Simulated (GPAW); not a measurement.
# Magnetic state of Fe2 on Cu4 001 from several starts

Does Fe2 on Cu4 001 prefer parallel or opposed moments, or none?

Method: PBE; plane waves with GPAW's PAW setups, scalar-relativistic, in GPAW 26.7.0.

Report form: the programs' logs are mostly left out.

**1. The structure**

The cell holds 6 atoms: 4 Cu and 2 Fe. Cell: a = 2.556 Å, b = 2.556 Å, c = 21.029 Å, α = 90.0°, β = 90.0°, γ = 90.0°. ideal sites on the substrate's mesh, layer spacings from atomic volumes, unrelaxed, 12 A of vacuum. Vacuum lies along c.

**2. Order 1, typed as ferro ++**

Parallel moments need no larger cell; this start tests for a ferromagnetic state only.

Contents of order1.py:

```python
import json
import numpy as np
from ase import Atoms
from ase.parallel import paropen, parprint
from gpaw import GPAW

atoms = Atoms(['Cu', 'Cu', 'Cu', 'Cu', 'Fe', 'Fe'],
    cell=[[2.556191, 0.0, 0.0],
         [0.0, 2.556191, 0.0],
         [0.0, 0.0, 21.0295]],
    scaled_positions=[[0.0, 0.0, 0.285313],
         [0.5, 0.5, 0.371188],
         [0.0, 0.0, 0.457063],
         [0.5, 0.5, 0.542937],
         [0.0, 0.0, 0.628812],
         [0.5, 0.5, 0.714687]],
    pbc=True,
    magmoms=[0.0, 0.0, 0.0, 0.0, 2.6, 2.6])
atoms.calc = GPAW(mode={'name': 'pw', 'ecut': 450},
    xc='PBE',
    kpts={'size': (18, 18, 1), 'gamma': True},
    occupations={'name': 'fermi-dirac', 'width': 0.05},
    convergence={'density': 1e-05, 'energy': 1e-05},
    maxiter=250,
    mixer={'name': 'pulay', 'beta': 0.03, 'nmaxold': 8, 'weight': 100},
    symmetry={'tolerance': 1e-4},
    txt='order1.txt')
e = atoms.get_potential_energy(force_consistent=True)
res = {'free_energy': e, 'energy_sigma0': atoms.get_potential_energy(), 'fermi_energy': atoms.calc.get_fermi_level()}
res['moments'] = atoms.get_magnetic_moments().tolist()
res['total'] = atoms.get_magnetic_moment()
parprint('site moments (muB):', np.round(res['moments'], 3))
parprint(f"total moment: {res['total']:.3f} muB")
parprint(f'free energy: {e:.6f} eV')
atoms.calc.write('order1.gpw')
with paropen('results.json', 'w') as f:
    json.dump(res, f)
```

The run is started by

```console
> OMP_NUM_THREADS=1 mpirun -n 4 gpaw python order1.py > order1.log
```

The job ended after 3.3 min (4 MPI ranks of Arm Neoverse V2, shared host; peak memory 1.1 GiB; 13 min of CPU time).

Spin moment in the augmentation sphere by atom:

```tsv
atom	spin moment in the augmentation sphere (μB)
Cu1	0.01
Cu2	0.01
Cu3	0.00
Cu4	0.08
Fe5	2.61
Fe6	2.80
```

This step gave:

| Quantity | Value |
| --- | --- |
| magnetization | 5.635 μB |
| final state | ferromagnetic |

After 46 cycles the largest moment stands at 2.80 μB.

**3. Order 2, typed as antiferro +-**

Reversing part of the moments tests the sign of the couplings between them.

order2.py is the script of step 2 with these lines changed:

```diff
@@ -17,3 +17,3 @@
     pbc=True,
-    magmoms=[0.0, 0.0, 0.0, 0.0, 2.6, 2.6])
+    magmoms=[0.0, 0.0, 0.0, 0.0, 2.6, -2.6])
 atoms.calc = GPAW(mode={'name': 'pw', 'ecut': 450},
@@ -26,3 +26,3 @@
     symmetry={'tolerance': 1e-4},
-    txt='order1.txt')
+    txt='order2.txt')
 e = atoms.get_potential_energy(force_consistent=True)
@@ -34,3 +34,3 @@
 parprint(f'free energy: {e:.6f} eV')
-atoms.calc.write('order1.gpw')
+atoms.calc.write('order2.gpw')
 with paropen('results.json', 'w') as f:
```

The run is started by

```console
> OMP_NUM_THREADS=1 mpirun -n 4 gpaw python order2.py > order2.log
```

Run time: 4 min. Hardware: 4 MPI ranks; peak memory 1 GiB; 16 min of CPU time.

Spin moment in the augmentation sphere by atom:

```tsv
atom	spin moment in the augmentation sphere (μB)
Cu1	0.00
Cu2	0.00
Cu3	0.00
Cu4	0.07
Fe5	2.25
Fe6	-2.45
```

Numbers from this step:

```yaml
magnetization: -0.1090 μB
final_state: ferrimagnetic
```

It lies 122 meV a seeded atom over the first start, and its largest moment is 2.45 μB against 2.80 μB.

**4. Start 3: no spin polarisation**

A run without seeds gives the energy of the state without moments.

nospin.py is the script of step 3 with these lines changed:

```diff
@@ -16,4 +16,3 @@
          [0.5, 0.5, 0.714687]],
-    pbc=True,
-    magmoms=[0.0, 0.0, 0.0, 0.0, 2.6, -2.6])
+    pbc=True)
 atoms.calc = GPAW(mode={'name': 'pw', 'ecut': 450},
@@ -26,11 +25,7 @@
     symmetry={'tolerance': 1e-4},
-    txt='order2.txt')
+    txt='nospin.txt')
 e = atoms.get_potential_energy(force_consistent=True)
 res = {'free_energy': e, 'energy_sigma0': atoms.get_potential_energy(), 'fermi_energy': atoms.calc.get_fermi_level()}
-res['moments'] = atoms.get_magnetic_moments().tolist()
-res['total'] = atoms.get_magnetic_moment()
-parprint('site moments (muB):', np.round(res['moments'], 3))
-parprint(f"total moment: {res['total']:.3f} muB")
 parprint(f'free energy: {e:.6f} eV')
-atoms.calc.write('order2.gpw')
+atoms.calc.write('nospin.gpw')
 with paropen('results.json', 'w') as f:
```

The run is started by

```console
> OMP_NUM_THREADS=1 mpirun -n 4 gpaw python nospin.py > nospin.log
```

Elapsed: 83 s, on 4 MPI ranks; peak memory 0.87 GiB.

Numbers from this step:

```
final state : non-magnetic (no spin polarisation)
```

It lies 546 meV a seeded atom over the first start.

**5. Energies of the orders**

These are free energies at a smearing of 0.05 eV, so its entropy term is in the differences. They are divided by the number of seeded atoms, so that cells of unlike size compare.

Orders:

```tsv
start	final state	typed order kept	energy over the lowest (meV a seeded atom)	largest site moment (μB)	net moment (μB a primitive cell)	mesh matched	CPU time (s)
ferro ++	ferromagnetic	yes	0	2.8	5.635	yes	784.3
antiferro +-	ferrimagnetic	yes	121.7	2.451	0.109	yes	947.7
no spin polarisation	non-magnetic	-	545.7	0	0	yes	333.3
```

**6. Outcome**

```
lowest state found                 : ferromagnetic (typed ferro ++)
largest site moment                : 2.80 μB
next state                         : ferrimagnetic, 122 meV a seeded atom higher
energy gained by spin polarisation : 546 meV a seeded atom
```

In words: The lowest state found is ferromagnetic, reached from the start ferro ++, with moments up to 2.80 μB. The next state costs 122 meV a seeded atom. Only 3 starts are shown; other collinear patterns, canted and longer-period orders are not.

[Logs and program files are shortened in this print: banners, set-up blocks, solver, clock and traceback lines can be left out without a mark of their own.]

[Logs are printed without paths, hosts, clocks, repeated set-up lines and the standing remarks that a program may print on its own settings, such as how far it seeks lower states.]

[Hosts, paths, dates, database ids (printed as entryN), source tags and the programs' standing remarks are cut or masked in the printed files.]

[Where a cell is said to come from a database of computed structures, the database is the Materials Project.]
